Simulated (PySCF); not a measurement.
Gas-phase reaction: 2 AlH(CH3)2 + 2 C ⇌ 2 AlCH3 + C4H8 (cis-2-butene)

Energies from PySCF, thermal terms from the rigid-rotor harmonic-oscillator model, ideal gas at 1 bar. † marks an energy on the PBE0/def2-TZVP geometry and frequencies; other levels use their own. CCSD(T) freezes the core. 6-31G* has spherical d functions here. Open shells (unrestricted): C (multiplicity 3); the rest are closed-shell singlets. Spin-orbit splitting is ignored; it lowers the true energy and changes the entropy of C. AlH(CH3)2, AlCH3: computed as isolated molecules; such fragments, hydroxides, amides, oligomers or adducts are transient or little studied in the gas. CCSD(T) isn't extrapolated to the basis-set limit.

PBE0/def2-QZVP† gives ΔH°(298 K) = -1116 kJ.

Question: What do HF/6-31G*, CCSD(T)/def2-SVP†, BLYP/def2-TZVP† give?

Answer: HF/6-31G*: -734 kJ; CCSD(T)/def2-SVP†: -1070 kJ; BLYP/def2-TZVP†: -1098 kJ. For scale, ΔH°(298 K) is -1116 kJ at this level, -1088 kJ at ωB97M-V/def2-TZVP†, and runs from -1325 to -724 kJ over the 18 levels computed.
